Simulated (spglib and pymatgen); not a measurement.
An unreduced description of a crystal follows.

```cif
data_Ag4Al2
_chemical_formula_sum 'Ag4 Al2'
_space_group_name_H-M_alt 'P 1'
_space_group_IT_number 1
_cell_length_a 6.74011
_cell_length_b 6.78908
_cell_length_c 6.78908
_cell_angle_alpha 137.326
_cell_angle_beta 43.441
_cell_angle_gamma 101.109
loop_
_space_group_symop_operation_xyz
  'x, y, z'
loop_
_atom_site_label
_atom_site_type_symbol
_atom_site_fract_x
_atom_site_fract_y
_atom_site_fract_z
_atom_site_occupancy
Ag1 Ag 0.28980 0.35950 0.50508 1
Ag2 Ag 0.78980 0.23018 0.37576 1
Ag3 Ag 0.64580 0.68150 0.47108 1
Ag4 Ag 0.14580 0.55218 0.34176 1
Al1 Al 0.96780 0.02831 0.49589 1
Al2 Al 0.46780 0.88337 0.35095 1
```

Q: Determine the space group and list the independent atoms.

A: Orthorhombic, point group mmm, Pearson symbol oS12; the primitive cell holds 6 atoms. Sites, in one of the equivalent choices of origin:

Space group Cmcm (No. 63); a = 8.711 Å, b = 4.940 Å, c = 4.585 Å, α = β = γ = 90.00°

```
atom  site  symmetry       x       y       z
----  ----  --------  ------  ------  ------
Al      4c       m2m  0.0000  0.1775  0.7500
Ag      8g       ..m  0.1610  0.3147  0.2500
```

Coordinates from mp-985805 of the Materials Project (computed, not measured). (spglib and pymatgen; tolerance 0.01 Å.)
